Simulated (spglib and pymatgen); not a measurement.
# Ba2V(SiO4)2 in P4bm

Space group P4bm (No. 100); a = 8.5162 Å, b = 8.5162 Å, c = 5.2549 Å, α = 90.00°, β = 90.00°, γ = 90.00°

```tsv
atom	site	symmetry	x	y	z
Ba	4c	..m	0.3287	0.1713	0.9991
V	2a	4..	0.0000	0.0000	0.5380
Si	4c	..m	0.1296	0.3704	0.5200
O	2a	4..	0.0000	0.0000	0.2251
O	8d	1	0.0772	0.2057	0.6519
O	2b	2.mm	0.0000	0.5000	0.6308
O	4c	..m	0.1287	0.3713	0.2164
```

Problem. Decompose the zone-centre vibrations into irreducible representations and say which are IR or Raman active.

Solution. Point group 4mm, 26 atoms in the primitive cell, 78 modes. Γ = 12A1 + 8A2 + 6B1 + 10B2 + 21E. Acoustic: A1 + E. IR active: 11A1 + 20E. Raman active: 11A1 + 6B1 + 10B2 + 20E. Silent: 8A2. (Labels as in phonopy's character tables, standard setting.)

The structure is the DFT-relaxed one (GGA, GGA+U or r2SCAN) of Materials Project entry mp-19179. (spglib and pymatgen; tolerance 0.01 Å.)
